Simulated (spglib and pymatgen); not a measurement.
## EuTiO3 in I4/mcm

```cif
data_Eu4O12Ti4
_chemical_formula_sum 'Eu4 Ti4 O12'
_space_group_name_H-M_alt 'I4/mcm'
_space_group_IT_number 140
_space_group_name_Hall '-I 4 2c'
_cell_length_a 5.48110
_cell_length_b 5.48110
_cell_length_c 7.87637
_cell_angle_alpha 90.000
_cell_angle_beta 90.000
_cell_angle_gamma 90.000
loop_
_atom_site_label
_atom_site_type_symbol
_atom_site_symmetry_multiplicity
_atom_site_Wyckoff_symbol
_atom_site_fract_x
_atom_site_fract_y
_atom_site_fract_z
_atom_site_occupancy
Eu1 Eu 4 b 0.00000 0.50000 0.25000 1
Ti1 Ti 4 c 0.00000 0.00000 0.00000 1
O1 O 4 a 0.00000 0.00000 0.25000 1
O2 O 8 h 0.20793 0.29207 0.00000 1
```

Question: Describe the stacking of atomic layers parallel to (001) and the surface mesh of an ideal cut.

Answer: Surface mesh 5.481 Å × 5.481 Å, angle 90.0°, area 30.04 Å². The stacking repeats (up to a lateral shift) every 3.938 Å. Layers (atoms within 0.1 Å grouped), per mesh:

```json
[
 {"layer": "1", "height (Å)": "0.00", "atoms": "O4 Ti2", "formal charge": "0", "gap to next (Å)": "1.97"},
 {"layer": "2", "height (Å)": "1.97", "atoms": "Eu2 O2", "formal charge": "0", "gap to next (Å)": "1.97"}
]
```

With formal charges Eu +2, Ti +4, O -2: every layer is neutral, Tasker type I (non-polar).

The structure is the DFT-relaxed one (GGA, GGA+U or r2SCAN) of Materials Project entry mp-1079111. By spglib and pymatgen, symprec 0.01 Å.
